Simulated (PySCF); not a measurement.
Gas-phase reaction: 2 Si3O3 + 3 SiF4 → 6 SiOF2 + 3 Si

Computed with PySCF and rigid-rotor harmonic-oscillator thermochemistry at 1 bar. † marks an energy on the PBE0/def2-TZVP geometry and frequencies; other levels use their own. MP2 and CCSD(T) freeze the core. 6-31G* has spherical d functions here. Open shells (unrestricted): Si (multiplicity 3); the rest are closed-shell singlets. Spin-orbit splitting is ignored; it lowers the true energy and changes the entropy of Si. B3LYP is the form with VWN-RPA correlation. Si3O3, SiOF2: computed as isolated molecules; such fragments, hydroxides, amides, oligomers or adducts are transient or little studied in the gas. MP2 isn't extrapolated to the basis-set limit. CCSD(T) isn't extrapolated to the basis-set limit.

```csv
level,"ΔH°(298 K), kJ"
B3LYP/6-31G*,…
BLYP/def2-TZVP†,…
CCSD(T)/def2-TZVPP†,2263
HF/6-31G*,…
HF/def2-TZVP†,…
MP2/def2-SVP†,2159
PBE0/def2-SVP†,2283
PBE0/def2-TZVP,2251
r2SCAN/def2-TZVP†,2222
```

Task: Complete the blanks.

Result: 
- B3LYP/6-31G*, ΔH°(298 K), kJ: 2233
- BLYP/def2-TZVP†, ΔH°(298 K), kJ: 2106
- HF/6-31G*, ΔH°(298 K), kJ: 2130
- HF/def2-TZVP†, ΔH°(298 K), kJ: 2146
